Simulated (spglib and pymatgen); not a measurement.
Space group C2/m (No. 12); a = 9.8474 Å, b = 3.7560 Å, c = 20.9456 Å, α = γ = 90.00°, β = 92.61°

| atom | site | symmetry | x | y | z |
|---|---|---|---|---|---|
| Ti | 4i | m | 0.0313 | 0.0000 | 0.6461 |
| Ti | 4i | m | 0.1401 | 0.0000 | 0.4745 |
| Ti | 4i | m | 0.2198 | 0.0000 | 0.1090 |
| Ti | 4i | m | 0.0944 | 0.0000 | 0.7958 |
| Ti | 4i | m | 0.0532 | 0.0000 | 0.9397 |
| Ti | 4i | m | 0.2405 | 0.0000 | 0.2970 |
| O | 4i | m | 0.3347 | 0.0000 | 0.2073 |
| O | 4i | m | 0.2678 | 0.5000 | 0.1214 |
| O | 4i | m | 0.4235 | 0.0000 | 0.3461 |
| O | 4i | m | 0.4073 | 0.0000 | 0.0700 |
| O | 4i | m | 0.1589 | 0.0000 | 0.3797 |
| O | 4i | m | 0.1327 | 0.0000 | 0.0282 |
| O | 4i | m | 0.2095 | 0.0000 | 0.7090 |
| O | 4i | m | 0.3229 | 0.0000 | 0.5197 |
| O | 4i | m | 0.0497 | 0.0000 | 0.5560 |
| O | 4i | m | 0.0557 | 0.0000 | 0.2689 |
| O | 4i | m | 0.0474 | 0.0000 | 0.1476 |

Q: Do the factor-group analysis of the Γ-point phonons.

A: Point group 2/m, 34 atoms in the primitive cell, 102 modes. Γ = 34Ag + 17Bg + 17Au + 34Bu. Acoustic: Au + 2Bu. IR active: 16Au + 32Bu. Raman active: 34Ag + 17Bg. Silent: none. (Labels as in phonopy's character tables, standard setting.)

Q: Can this crystal be polar, piezoelectric or chiral, and how many independent tensor components has it?

A: 
| Quantity | Value |
|---|---|
| Point group | 2/m |
| Centre of inversion | yes |
| Chiral (Sohncke) group | no |
| Spontaneous polarisation | forbidden |
| Dielectric tensor | 4 independent; non-zero ε11, ε22, ε33, ε13 |
| Piezoelectric tensor | all zero |
| Elastic tensor | 13 independent; non-zero C11, C12, C13, C15, C22, C23, C25, C33, C35, C44, C46, C55, C66 |

(Cartesian frame: b along y, a along x; Voigt indices.)

The structure is the DFT-relaxed one (GGA, GGA+U or r2SCAN) of Materials Project entry mp-559964. Worked out with spglib and pymatgen to 0.01 Å.
